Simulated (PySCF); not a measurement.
All values below come from PBE-D3(BJ)/def2-TZVP run with PySCF. Gas-phase values, no solvent. 

Reference species (SMILES): `[Al]([SiH3])([SiH3])[SiH3]` (neutral, multiplicity 1).

```json
{
 "S1 oscillator strength": "0.000",
 "HOMO": "-6.33 eV"
}
```

Changed species: `[SiH3][AlH][SiH3]` (1 of 3 SiH3 replaced by H; the reference has 0 of 3 SiH3 replaced by H).

Q: Predict the effect on the S1 oscillator strength and HOMO.

A: the S1 oscillator strength stays essentially unchanged; the HOMO increases by 0.03 eV, to -6.30 eV.
